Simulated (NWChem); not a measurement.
CH6FNSi; SMILES CN[SiH2]F

```xyz
10

Si    -0.4794    -0.6914    -0.1345
F      0.7529    -1.6847     0.2237
N     -0.3102     0.9159     0.4259
C      0.5246     1.9462    -0.1856
H     -0.5574    -0.6426    -1.6138
H     -1.6821    -1.2592     0.5199
H     -0.5629     1.1162     1.3869
H      0.0311     2.9252    -0.1466
H      1.5118     2.0396     0.2888
H      0.6829     1.6991    -1.2405
```
Atoms are numbered in this order, from 1.

Results from NWChem. Pople sets run with spherical d functions. The geometry was optimised at B3LYP/6-31G* (spherical d). B3LYP is NWChem's, with the RPA form of VWN correlation. Level: B3LYP/6-31G* with SMD (1 M gas to 1 M solution), gas-phase geometry. Reactions with the solvent are ignored.

For solvent water:

```yaml
solvation free energy (kcal/mol): -0.4
cavity-dispersion-structure term (kcal/mol): 3.5
dipole in solution (D): 2.48
```

Problem. What are these values for solvent toluene?

Solution. 
- solvation free energy (kcal/mol): -2.3
- cavity-dispersion-structure term (kcal/mol): -0.2
- dipole in solution (D): 2.28
